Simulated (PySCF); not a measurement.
Gas-phase reaction: Si + 2 F → SiF₂

Method: PySCF energies plus ideal-gas RRHO corrections (1 bar). 'Table' is the NASA 1993 thermochemical table (part measured, part estimated). After a fit of one offset per element over all species, the range-separated, M06-2X, PBE0/def2-QZVP and CCSD(T)/def2-TZVPP enthalpies, where run, lie to one side of the table for SiF₂ (-43 kJ/mol): a fault of the table's entry, another state or a shared error of the levels is possible; this was not checked at source. † marks an energy on the PBE0/def2-TZVP geometry and frequencies; other levels use their own. CCSD(T) freezes the core. 6-31G* has spherical d functions here. Open shells (unrestricted): Si (multiplicity 3, electronic degeneracy 9), F (multiplicity 2, electronic degeneracy 6); the rest are closed-shell singlets. Spin-orbit splitting is ignored; it lowers the true energy and changes the entropy of Si, F. B3LYP is the form with VWN-RPA correlation. CCSD(T) isn't extrapolated to the basis-set limit; its ΔH°(298 K) is -1107.1 kJ in def2-SVP and -1197.0 kJ in def2-TZVPP. The harmonic model lacks anharmonicity and excited electronic states, which grow with temperature; levels with a mode under 35 cm⁻¹ are left out. The table's entry may be an old estimate for SiF₂ (not checked at source).

log10 K (1 bar standard state):

```tsv
T (K)	table	B3LYP/6-31G*	B3LYP/def2-TZVP†	CCSD(T)/def2-SVP†	CCSD(T)/def2-TZVPP†	M06-2X/def2-TZVP†
800	65.8	65.3	66.9	59.9	65.7	68.8
1400	32.1	31.8	32.7	28.7	32.1	33.8
1600	26.5	26.2	27.0	23.5	26.4	27.9
2000	18.6	18.4	19.0	16.2	18.5	19.7
2500	12.2	12.1	12.6	10.3	12.2	13.2
```
Ten kJ in ΔG° is worth 0.65 decades in K at 800 K and 0.21 at 2500 K.
